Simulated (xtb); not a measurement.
C2H3ClO2Si, SMILES O1[SiH](Cl)OC=C1. All values are semi-empirical tight-binding results from xtb (GFN2-xTB unless named), good for trends rather than for accurate numbers. The structure is a stationary point at GFN2-xTB. The structure was generated by enumeration, and PubChem lists no compound with its InChIKey, so it may never have been made.

Task: Estimate the properties. (An estimate is asked for; the answer gives what the named calculation found.)

Result: 
point group as xtb finds it: Cs
orbital gap: 4.78 eV
dipole moment: 2.22 D
zero-point energy: 31.7 kcal/mol
G − E(el) at 298.15 K (modified RRHO): 12.5 kcal/mol
static polarisability (D4 model): 70.6 bohr³
solvation energy, GFN2-xTB/ALPB(water): 0.1 kcal/mol
solvation energy, GFN2-xTB/ALPB(methanol): -3.3 kcal/mol
